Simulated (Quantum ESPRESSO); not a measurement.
## How a calculation on LaOsN3 (P2_1/m, 10 atoms in the cell) responds to its settings

```
LaOsN3
1.0
    3.83698     0.00000     0.00000
    0.00000     4.76672     0.00000
   -0.91764     0.00000     7.35148
La Os N
2 2 6
Direct
  0.08053   0.25000   0.28721
  0.91947   0.75000   0.71279
  0.51632   0.75000   0.09403
  0.48368   0.25000   0.90597
  0.46138   0.25000   0.63160
  0.53862   0.75000   0.36840
  0.01457   0.75000   0.09278
  0.98543   0.25000   0.90722
  0.70267   0.25000   0.53475
  0.29733   0.75000   0.46525
```

Base run A: PBEsol, GBRV 1.5 ultrasoft (PBESOL) pseudopotentials in Quantum ESPRESSO, self-consistent single point.

Its settings: ecutwfc = 40 Ry; ecutrho = 320 Ry; occupations = smearing; smearing = mp; degauss = 0.0073499 Ry; potentials = {La: la_pbesol_v1.uspp.F.UPF, Os: os_pbesol_v1.2.uspp.F.UPF, N: n_pbesol_v1.2.uspp.F.UPF}; K_POINTS = automatic 5 4 3 0 0 0; conv_thr = 1e-10 Ry.

The starting cell comes from a database of computed structures (which also holds hypothetical and non-ambient phases and stackings), without a prior relaxation at this level. Spin polarisation is off. In the base run, with a pressure of about -7 GPa the cell is away from its equilibrium volume at this level.

ΔF is the free energy per atom less that of run A. 

Run A gave: pressure (GPa) -6.85; largest force (eV/Å) 0.252; iterations 16.

Runs:
- B: mixing_beta = 0.05
- C: mixing_beta = 0.1
- D: mixing_beta = 0.2
- E: mixing_beta = 0.3
- F: mixing_beta = 0.4
- G: mixing_beta = 0.5
- H: mixing_beta = 0.6

Task: Which runs reach the base run's state, and which is quickest in iterations?

Result: Runs B, C, D, E, F, G, H gave the same state as A (within 1 meV/atom). The fewest iterations to that state were 15 (E); the most were 36.

```tsv
run	ΔF (meV/atom)	pressure (GPa)	largest force (eV/Å)	iterations
A	0.00	-6.85	0.252	16
B	0.00	-6.85	0.252	36
C	0.00	-6.85	0.252	26
D	0.00	-6.85	0.252	19
E	0.00	-6.85	0.252	15
F	0.00	-6.85	0.252	16
G	0.00	-6.85	0.252	17
H	0.00	-6.85	0.252	16
```
